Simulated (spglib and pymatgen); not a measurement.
Total pair distribution g(r) of the ideal crystal, all pairs weighted alike, broadened by a Gaussian of σ = 0.08 Å:

```
r (Å) | g(r)
      2.3 |  0.00
      2.4 |  0.03
      2.5 | ### 0.68
      2.6 | ################## 4.15
      2.7 | ############################## 6.98
      2.8 | ############## 3.33
      2.9 | ## 0.40
      3.0 |  0.01
      3.1 |  0.02
      3.2 | # 0.27
      3.3 | ### 0.72
      3.4 | ## 0.43
      3.5 | ## 0.39
      3.6 | ##### 1.22
      3.7 | ####### 1.59
      3.8 | ######### 2.19
      3.9 | ####### 1.65
      4.0 | ### 0.71
      4.1 | # 0.16
      4.2 |  0.01
      4.3 |  0.03
      4.4 | ## 0.40
      4.5 | ####### 1.53
      4.6 | ############ 2.73
      4.7 | ########## 2.30
      4.8 | #### 0.84
      4.9 | ## 0.40
      5.0 | # 0.24
      5.1 | ## 0.48
      5.2 | ####### 1.73
      5.3 | ####### 1.54
      5.4 | ## 0.37
      5.5 | # 0.30
      5.6 | ### 0.79
      5.7 | ##### 1.09
      5.8 | ###### 1.49
      5.9 | ##### 1.16
      6.0 | ### 0.68
```

Pick the candidate that matches the pair distribution.
A. Na(Mo3Se4)2, R-3, hexagonal axes (No. 148), a = b = 9.6490 Å, c = 11.8866 Å, α = β = 90.00°, γ = 120.00°
B. Cd(InSe2)2, I-42m (No. 121), a = b = 5.8393 Å, c = 11.9887 Å, α = β = γ = 90.00°
C. In(MoSe)3, P6₃/m (No. 176), a = b = 9.2076 Å, c = 4.5134 Å, α = β = 90.00°, γ = 120.00°
D. In5AgSe8, C2 (No. 5), a = 8.3447 Å, b = 11.7009 Å, c = 8.3607 Å, α = γ = 90.00°, β = 90.40°

C, In(MoSe)3, P6₃/m (No. 176), a = b = 9.2076 Å, c = 4.5134 Å, α = β = 90.00°, γ = 120.00°

Other candidates: Cd(InSe2)2, DFT-relaxed, Materials Project mp-568661; Na(Mo3Se4)2, DFT-relaxed, Materials Project mp-1104133; In5AgSe8, DFT-relaxed, Materials Project mp-1224092.

Coordinates from mp-20152 of the Materials Project (computed, not measured). Analysis: spglib and pymatgen, 0.01 Å.
